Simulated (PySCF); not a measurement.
Gas-phase reaction: 3 GaNH2 + 3 C3H8 → 3 Ga(CH3)2NH2 + C3H6 (propylene)

Computed with PySCF and rigid-rotor harmonic-oscillator thermochemistry at 1 bar. † marks an energy on the PBE0/def2-TZVP geometry and frequencies; other levels use their own. MP2 and CCSD(T) freeze the core. 6-31G* has spherical d functions here. All species are closed-shell singlets. B3LYP is the form with VWN-RPA correlation. Ga: all electrons, no relativistic terms. Methyl groups turn as free rotors in Ga(CH3)2NH2. GaNH2, Ga(CH3)2NH2: computed as isolated molecules; such fragments, hydroxides, amides, oligomers or adducts are transient or little studied in the gas. MP2 isn't extrapolated to the basis-set limit; its ΔH°(298 K) is -125.7 kJ in def2-SVP and -193.9 kJ in def2-TZVPP. CCSD(T) isn't extrapolated to the basis-set limit. The harmonic model lacks anharmonicity and excited electronic states, which grow with temperature; levels with a mode under 35 cm⁻¹ are left out. Internal rotation in C3H8, C3H6 (propylene) is treated as a harmonic vibration of one conformer, which makes the entropy rough.

```csv
level,"ΔE electronic, kJ","ΔH°(298 K), kJ","ΔS°(298 K), J/K","ΔG°(1000 K), kJ"
B3LYP/6-31G*,39,14,-222,216
B3LYP/def2-TZVP†,-22,-48,-227,159
BLYP/def2-TZVP†,1,-25,-227,182
CCSD(T)/def2-SVP†,-47,-73,-227,134
HF/6-31G*,10,-22,-231,190
HF/def2-TZVP†,-24,-50,-227,157
M06-2X/def2-TZVP†,-103,-130,-227,78
MP2/def2-TZVPP†,-167,-194,-227,14
PBE/def2-SVP,-36,-61,-223,143
PBE0/def2-SVP†,-58,-85,-227,123
ωB97X-V/def2-TZVP†,-104,-130,-227,77
```
ΔH° is lowest at MP2/def2-TZVPP† and highest at B3LYP/6-31G*. No reference value is set beside these.
